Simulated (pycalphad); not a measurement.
## Phase fractions of Al-0.42Mg-6.04Cu (at.%)

Computed with pycalphad from the COST 507 light-alloy database (1999), at 1 atm. The database dates from 1999; later assessments differ in places, in temperatures and in the compounds included. Amounts are mole fractions of atoms. Diffusion is slow at the low end, where real alloys seldom reach equilibrium.

```
T (K)  LIQUID      FCC_A1  ALCU_THETA  SPHASE
-----  ------  ----------  ----------  ------
900     1.000           -           -       -
850     0.393       0.607           -       -
800         -  (withheld)  (withheld)       -
750         -       0.850       0.150       -
700         -  (withheld)  (withheld)       -
650         -       0.830       0.170       -
600         -       0.825       0.175       -
550         -       0.822       0.178   trace
500         -       0.818       0.174   0.008
450         -       0.816       0.172   0.012
400         -       0.815       0.170   0.015
350         -       0.815       0.169   0.016
```

Complete the blanks.


- 800, FCC_A1: 0.872
- 800, ALCU_THETA: 0.128
- 700, FCC_A1: 0.838
- 700, ALCU_THETA: 0.162

Database names, with the compositions (at.%) that they take in these runs: ALCU_THETA: Al 67 Cu 32; SPHASE: Al 50 Mg 25 Cu 25. FCC_A1 is fcc.
